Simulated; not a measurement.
Mo, cell Mo48, held well above this temperature first [in the run: it was liquid; mean temperature 3008 K (target 3130 K)]; MD at a mean temperature of 3008 K and a mean pressure of -3.3 GPa, 3.6 ps sampled (in preparation the cell's shape was held), k-points: one point, (1/4, 1/4, 1/4), no spin polarisation or spin-orbit coupling.

Prepared by CHGNet MD, then a few hundred DFT steps. The cell wasn't fully relaxed to the target pressure: the run's mean is -3.3 GPa. On the run's last frame a denser k-mesh moved the forces by 0.066 eV/Å rms, the static pressure by 0.01 GPa and the free energy by 1 meV/atom, which is about how far such values are converged. Warnings of the run: stress scf threshold loose, symmetry auto disabled.

### Question
What density; volume per atom; coordination of Mo (bonds up to Mo-Mo 3.98 Å); first peak of g(r) does PBE run with an electronic-structure code give?

### Answer

* **density**: 8.50 g/cm³
* **volume per atom**: 18.7 Å³
* **coordination of Mo (bonds up to Mo-Mo 3.98 Å)**: 13.2 (13-fold 33 %, 14-fold 26 %, 12-fold 20 %)
* **first peak of g(r)**: 2.74 Å, height 2.1
